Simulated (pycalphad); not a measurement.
**Effect of Ti content in Mn-Ti**

Computed with pycalphad from the COST 507 light-alloy database (1999), at 1 atm. The database dates from 1999; later assessments differ in places, in temperatures and in the compounds included. Amounts are mole fractions of atoms. Diffusion is slow at the low end, where real alloys seldom reach equilibrium.

| alloy | liquidus (K) | first solid | solidus (K) | phases at 750 K |
|---|---|---|---|---|
| Mn-2.86Ti (at.%) | 1509 | bcc | 1505 | α-Mn 1.00 |
| Mn-8.59Ti (at.%) | 1487 | bcc | 1478 | α-Mn 1.00 |
| Mn-11.46Ti (at.%) | 1481 | MN4TI | 1478 | α-Mn 0.95, LAVES_C14 0.05 |
| Mn-34.38Ti (at.%) | 1598 | LAVES_C14 | 1596 | LAVES_C14 1.00 |
| Mn-45.84Ti (at.%) | 1573 | LAVES_C14 | 1500 | ALPHA_TIMN 0.73, LAVES_C14 0.27 |

Database names, with the compositions (at.%) that they take in these runs: MN4TI: Mn 82 Ti 18; LAVES_C14: Mn 60-69 Ti 31-40; ALPHA_TIMN: Mn 50 Ti 50.
